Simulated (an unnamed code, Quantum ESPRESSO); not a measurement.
# One structure in several programs: CdCo₃N (P1, 5 atoms in the cell)

Self-consistent single point.

```
CELL_PARAMETERS angstrom
      3.85504     0.00000     0.00000
      0.00000     3.85504     0.00000
      0.00000     0.00000     3.85504
ATOMIC_POSITIONS crystal
  Cd 0.00271 0.00834 0.99024
  Co 0.49127 0.49739 0.00553
  Co 0.99911 0.49660 0.50432
  Co 0.49984 0.99745 0.50114
  N  0.50708 0.50022 0.49878
```
Moments meant for the start (each program seeds them in its own way; μB, in the order of the atoms Cd Co Co Co N): 0.0 3.0 3.0 3.0 0.0.

All programs got the same cell, k-point mesh and kind of occupations, and the same starting moments (in the unnamed code's words: kpoints.mp_grid.grid = 4 4 4; magnetization.spin_polarized = true; scf.occupations.method = fermi_dirac; scf.occupations.width = 0.0073 Ry); potentials, basis and cutoffs are each program's usual ones.

```
code                                                             model  pressure (GPa)  largest force (eV/Å)  size of the net moment (μB/atom)   cutoff
----------------  ----------------------------------------------------  --------------  --------------------  --------------------------------  -------
Quantum ESPRESSO  PBEsol, GBRV 1.5 ultrasoft (PBESOL) pseudopotentials          -10.06                 0.534                              0.73    50 Ry
unnamed                                PBEsol, PAW files made with PBE           -9.81                 0.527                              0.71  30.9 Ry
```

Size of the force on each atom (eV/Å): Sizes of forces hide their directions.

| code | Cd1 | Co2 | Co3 | Co4 | N5 |
|---|---|---|---|---|---|
| Quantum ESPRESSO | 0.534 | 0.369 | 0.339 | 0.164 | 0.383 |
| unnamed code | 0.527 | 0.372 | 0.338 | 0.162 | 0.391 |

The spread over the programs that give each value: pressure within 0.25 GPa; largest force within 0.007 eV/Å; size of the net moment within 0.02 μB/atom.

The starting cell comes from a database of computed structures (which also holds hypothetical and non-ambient phases and stackings), without a prior relaxation at this level. Its atoms were displaced at random from the sites of space group no. 221. On the unnamed code's run: The magnetic order is the one reached from the typed start; others were not searched systematically. With a pressure of about -10 GPa the cell is away from its equilibrium volume at this level. Without a gap this mesh is coarse (it stands for a supercell whose shortest vector is 15 Å).

Question: Why do the programs differ, and what cannot be compared?

Answer: Differences of this kind can come from the potentials, where these differ, and from what each basis and cutoff leave unconverged. The valence holds different numbers of electrons (Quantum ESPRESSO 68, the unnamed code 76). The zero of total energies and Fermi levels follows the potentials and each program's conventions, so they are not compared here. The unnamed code's pressure is given at a fixed set of plane waves, as the other plane-wave codes print theirs; with its correction for the finite basis it is -9.62 GPa. The unnamed code's smearing width was typed in Ry to four decimals, so it matches the others to a few per cent. Site moments depend on each program's spheres or projections; the total moment of the cell does not.

The shared mesh is coarse (it stands for a supercell whose shortest vector is 15 Å), so the values are not converged in it.

Keys are those of the unnamed code.
